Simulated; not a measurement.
LiF (rock salt), cut as [001] wire, 2 by 2 atomic columns, bare {100} faces. Cell Li4F4 with vacuum; energies are static and count from the bulk or sheet. The relaxation kept the symmetry of its start, so a lower minimum of less symmetry isn't excluded. Γ-centred 1×1×7 mesh, Fermi-Dirac smearing of 0.02 eV. On the geometry relaxed with PBE (plane waves, PAW), PBE's gap at Γ on the k-mesh is 6.83 eV. No spin-orbit coupling.

Question: What does HSE06 give on the same geometry, and which way does PBE differ?

Answer: 8.63 eV: PBE lies below it by 21 %. The others differ from it by -18 % (LDA), -20 % (PBEsol), -10 % (r2SCAN). HSE06 is a yardstick, not the exact value, and runs at PBE's lattice.
